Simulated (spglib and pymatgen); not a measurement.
**NaNdS2: a form to analyse**

Space group I4₁/amd, origin choice 1 (No. 141); a = b = 5.6999 Å, c = 11.8942 Å, α = β = γ = 90.00°

```
atom  site  symmetry       x       y       z
----  ----  --------  ------  ------  ------
Na      4b      -4m2  0.0000  0.0000  0.5000
Nd      4a      -4m2  0.0000  0.0000  0.0000
S       8e      2mm.  0.0000  0.0000  0.2380
```

Q: List the strongest reflections for Mo Kα radiation (λ = 0.71073 Å).

A: Simulated powder pattern, Mo Kα, λ = 0.71073 Å (kinematic, ideal powder, no thermal factors, no anomalous dispersion; the 30 strongest lines at most, above 1 %, up to 2θ = 45°):

```json
[
 {"2θ (°)": "7.93", "d (Å)": "5.140", "I/Imax (%)": "100", "hkl": "(101)"},
 {"2θ (°)": "12.23", "d (Å)": "3.336", "I/Imax (%)": "48", "hkl": "(112)"},
 {"2θ (°)": "12.54", "d (Å)": "3.255", "I/Imax (%)": "24", "hkl": "(103)"},
 {"2θ (°)": "13.73", "d (Å)": "2.974", "I/Imax (%)": "49", "hkl": "(004)"},
 {"2θ (°)": "14.33", "d (Å)": "2.850", "I/Imax (%)": "90", "hkl": "(200)"},
 {"2θ (°)": "16.39", "d (Å)": "2.492", "I/Imax (%)": "35", "hkl": "(211)"},
 {"2θ (°)": "18.63", "d (Å)": "2.195", "I/Imax (%)": "17", "hkl": "(105)"},
 {"2θ (°)": "19.08", "d (Å)": "2.144", "I/Imax (%)": "17", "hkl": "(213)"},
 {"2θ (°)": "19.89", "d (Å)": "2.058", "I/Imax (%)": "71", "hkl": "(204)"},
 {"2θ (°)": "20.31", "d (Å)": "2.015", "I/Imax (%)": "34", "hkl": "(220)"},
 {"2θ (°)": "21.84", "d (Å)": "1.876", "I/Imax (%)": "8.2", "hkl": "(301)"},
 {"2θ (°)": "23.05", "d (Å)": "1.779", "I/Imax (%)": "11", "hkl": "(116)"},
 {"2θ (°)": "23.58", "d (Å)": "1.739", "I/Imax (%)": "17", "hkl": "(215)"},
 {"2θ (°)": "23.78", "d (Å)": "1.725", "I/Imax (%)": "19", "hkl": "(312)"},
 {"2θ (°)": "24.60", "d (Å)": "1.668", "I/Imax (%)": "38", "hkl": "(224)"},
 {"2θ (°)": "26.21", "d (Å)": "1.567", "I/Imax (%)": "9.7", "hkl": "(321)"},
 {"2θ (°)": "27.66", "d (Å)": "1.487", "I/Imax (%)": "6.2", "hkl": "(008)"},
 {"2θ (°)": "28.88", "d (Å)": "1.425", "I/Imax (%)": "12", "hkl": "(400)"},
 {"2θ (°)": "30.00", "d (Å)": "1.373", "I/Imax (%)": "6.5", "hkl": "(411)"},
 {"2θ (°)": "30.91", "d (Å)": "1.334", "I/Imax (%)": "9.2", "hkl": "(316)"},
 {"2θ (°)": "31.28", "d (Å)": "1.318", "I/Imax (%)": "17", "hkl": "(208)"},
 {"2θ (°)": "31.32", "d (Å)": "1.317", "I/Imax (%)": "7.5", "hkl": "(325)"},
 {"2θ (°)": "32.11", "d (Å)": "1.285", "I/Imax (%)": "17", "hkl": "(404)"},
 {"2θ (°)": "32.38", "d (Å)": "1.275", "I/Imax (%)": "17", "hkl": "(420)"},
 {"2θ (°)": "34.56", "d (Å)": "1.196", "I/Imax (%)": "12", "hkl": "(228)"},
 {"2θ (°)": "35.26", "d (Å)": "1.173", "I/Imax (%)": "6.4", "hkl": "(219)"},
 {"2θ (°)": "35.32", "d (Å)": "1.171", "I/Imax (%)": "24", "hkl": "(424)"},
 {"2θ (°)": "40.42", "d (Å)": "1.029", "I/Imax (%)": "7.2", "hkl": "(408)"},
 {"2θ (°)": "43.09", "d (Å)": "0.968", "I/Imax (%)": "12", "hkl": "(428)"},
 {"2θ (°)": "43.72", "d (Å)": "0.954", "I/Imax (%)": "5.9", "hkl": "(444)"}
]
```

Structure: Materials Project mp-676360, relaxed with DFT. Analysis: spglib and pymatgen, 0.01 Å.
